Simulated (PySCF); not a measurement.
Gas-phase reaction: 2 GeHF3 + GeH2 → 3 GeF2 + 4 H

Energies from PySCF, thermal terms from the rigid-rotor harmonic-oscillator model, ideal gas at 1 bar. † marks an energy on the PBE0/def2-TZVP geometry and frequencies; other levels use their own. 6-31G* has spherical d functions here. Open shells (unrestricted): H (multiplicity 2); the rest are closed-shell singlets. Ge: all electrons, no relativistic terms. GeHF3, GeH2: computed as isolated molecules; such fragments, hydroxides, amides, oligomers or adducts are transient or little studied in the gas.

PBE0/def2-TZVP gives ΔH°(298 K) = 795 kJ.

Task: What do PBE0/def2-SVP†, HF/6-31G*, M06-2X/def2-TZVP† give?

Result: PBE0/def2-SVP†: 807 kJ; HF/6-31G*: 670 kJ; M06-2X/def2-TZVP†: 846 kJ. For scale, ΔH°(298 K) is 795 kJ at this level, 799 kJ at ωB97M-V/def2-TZVP†, and runs from 579 to 874 kJ over the 20 levels computed († marks an energy on the PBE0/def2-TZVP geometry).
